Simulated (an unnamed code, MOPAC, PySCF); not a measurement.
Breaking a bond: BrF, singlet.

Computed with: UKS-M06-2X/6-31G* = unrestricted M06-2X/6-31G*, spherical d (PySCF 2.14.0); PM6, restricted, heats of formation (MOPAC); RKS-B3LYP/6-31G* = PySCF 2.14.0 with restricted B3LYP/6-31G*, spherical d; MRCISD+Q = unnamed code with FIC MRCISD+Q on CASSCF(14,8)/cc-pVTZ, cores with 3d frozen.

Energies relative to the lowest point of each curve near equilibrium, in kcal/mol; the last columns give the difference from MRCISD+Q:

| R / Å | UKS-M06-2X/6-31G* | PM6 | RKS-B3LYP/6-31G* | MRCISD+Q | UKS-M06-2X/6-31G* − MRCISD+Q | PM6 − MRCISD+Q | RKS-B3LYP/6-31G* − MRCISD+Q |
|---|---|---|---|---|---|---|---|
| 1.31 | 173.1 | 122.3 | 175.8 | 159.6 | 13.5 | -37.3 | 16.2 |
| 1.38 | 106.4 | 81.0 | 109.5 | 97.0 | 9.4 | -16.1 | 12.4 |
| 1.51 | 35.8 | 30.8 | 38.6 | 32.1 | 3.7 | -1.3 | 6.5 |
| 1.57 | 18.7 | 16.8 | 21.0 | 16.6 | 2.0 | 0.2 | 4.3 |
| 1.62 | 9.4 | 8.8 | 11.2 | 8.4 | 1.0 | 0.4 | 2.8 |
| 1.71 | 1.1 | 1.1 | 1.7 | 1.0 | 0.1 | 0.1 | 0.7 |
| 1.75 | 0.0 | 0.0 | 0.0 | 0.0 | 0.0 | 0.0 | 0.0 |
| 1.84 | 1.7 | 1.7 | 0.1 | 1.2 | 0.5 | 0.5 | -1.1 |
| 1.86 | 2.6 | 2.7 | 0.7 | 1.9 | 0.7 | 0.8 | -1.2 |
| 1.91 | 5.7 | 6.2 | 2.9 | 4.3 | 1.4 | 1.8 | -1.5 |
| 2.05 | 18.1 | 20.1 | 12.4 | 13.6 | 4.5 | 6.6 | -1.1 |
| 2.16 | 29.2 | 33.3 | 21.7 | 21.6 | 7.6 | 11.7 | 0.1 |
| 2.38 | 41.0 | 59.0 | 41.0 | 35.6 | 5.4 | 23.4 | 5.4 |
| 2.60 | 45.7 | 79.6 | 58.2 | 44.8 | 0.9 | 34.7 | 13.4 |
| 2.91 | 49.3 | 100.4 | 77.3 | 51.3 | -2.0 | 49.2 | 26.0 |
| 3.13 | 50.8 | 111.5 | 87.3 | 53.2 | -2.3 | 58.3 | 34.1 |
| 3.55 | 51.7 | 125.3 | 100.2 | 54.5 | -2.7 | 70.9 | 45.7 |
| 3.87 | 52.3 | 131.3 | 106.2 | 54.7 | -2.4 | 76.6 | 51.5 |
| 4.31 | 52.6 | 136.7 | 111.1 | 54.8 | -2.2 | 82.0 | 56.3 |
| 4.68 | 52.8 | 140.0 | 113.5 | 54.8 | -2.0 | 85.2 | 58.7 |
| 5.31 | 52.8 | 144.3 | 115.7 | 54.8 | -1.9 | 89.5 | 60.9 |
| 6.13 | 52.9 | — | 117.0 | 54.7 | -1.9 | — | 62.3 |
| 7.01 | 52.9 | — | 117.9 | 54.7 | -1.8 | — | 63.2 |

UKS-M06-2X/6-31G* is furthest from MRCISD+Q at 1.31 (13.5 kcal/mol, above); its mean absolute difference over the points is 3.0 kcal/mol.

PM6 is furthest from MRCISD+Q at 5.31 (89.5 kcal/mol, above); its mean absolute difference over the points is 30.8 kcal/mol.

RKS-B3LYP/6-31G* is furthest from MRCISD+Q at 7.01 (63.2 kcal/mol, above); its mean absolute difference over the points is 22.8 kcal/mol.

Dashes: no converged value, or the column stops at the first point that the program doubted or that broke a chosen test of continuity, which isn't proof of a fault.

The unrestricted determinant behind UKS-M06-2X/6-31G* is spin-contaminated at 2.16 to 7.01 Å (<S²> up to 1.0, against 0.00 for a pure singlet). The restricted form behind PM6, RKS-B3LYP/6-31G* keeps the bonding electrons paired and can't separate into open-shell fragments.
